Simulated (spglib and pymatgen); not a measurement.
**Cs2AgF6 in Fm-3m**

Space group Fm-3m (No. 225); a = 8.9839 Å, b = 8.9839 Å, c = 8.9839 Å, α = 90.00°, β = 90.00°, γ = 90.00°

| atom | site | symmetry | x | y | z |
|---|---|---|---|---|---|
| Cs | 8c | -43m | 0.2500 | 0.2500 | 0.2500 |
| Ag | 4a | m-3m | 0.0000 | 0.0000 | 0.0000 |
| F | 24e | 4m.m | 0.0000 | 0.0000 | 0.2209 |

Task: List all atoms of the conventional cell.

Result: 36 atoms, in fractional coordinates:

| atom | x | y | z |
|---|---|---|---|
| Cs | 0.2500 | 0.2500 | 0.2500 |
| Cs | 0.2500 | 0.2500 | 0.7500 |
| Cs | 0.2500 | 0.7500 | 0.2500 |
| Cs | 0.2500 | 0.7500 | 0.7500 |
| Cs | 0.7500 | 0.2500 | 0.2500 |
| Cs | 0.7500 | 0.2500 | 0.7500 |
| Cs | 0.7500 | 0.7500 | 0.2500 |
| Cs | 0.7500 | 0.7500 | 0.7500 |
| Ag | 0.0000 | 0.0000 | 0.0000 |
| Ag | 0.0000 | 0.5000 | 0.5000 |
| Ag | 0.5000 | 0.0000 | 0.5000 |
| Ag | 0.5000 | 0.5000 | 0.0000 |
| F | 0.0000 | 0.0000 | 0.2209 |
| F | 0.0000 | 0.0000 | 0.7791 |
| F | 0.0000 | 0.2209 | 0.0000 |
| F | 0.0000 | 0.2791 | 0.5000 |
| F | 0.0000 | 0.5000 | 0.2791 |
| F | 0.0000 | 0.5000 | 0.7209 |
| F | 0.0000 | 0.7209 | 0.5000 |
| F | 0.0000 | 0.7791 | 0.0000 |
| F | 0.2209 | 0.0000 | 0.0000 |
| F | 0.2209 | 0.5000 | 0.5000 |
| F | 0.2791 | 0.0000 | 0.5000 |
| F | 0.2791 | 0.5000 | 0.0000 |
| F | 0.5000 | 0.0000 | 0.2791 |
| F | 0.5000 | 0.0000 | 0.7209 |
| F | 0.5000 | 0.2209 | 0.5000 |
| F | 0.5000 | 0.2791 | 0.0000 |
| F | 0.5000 | 0.5000 | 0.2209 |
| F | 0.5000 | 0.5000 | 0.7791 |
| F | 0.5000 | 0.7209 | 0.0000 |
| F | 0.5000 | 0.7791 | 0.5000 |
| F | 0.7209 | 0.0000 | 0.5000 |
| F | 0.7209 | 0.5000 | 0.0000 |
| F | 0.7791 | 0.0000 | 0.0000 |
| F | 0.7791 | 0.5000 | 0.5000 |

Structure: Materials Project mp-1206546, relaxed with DFT. Worked out with spglib and pymatgen to 0.01 Å.
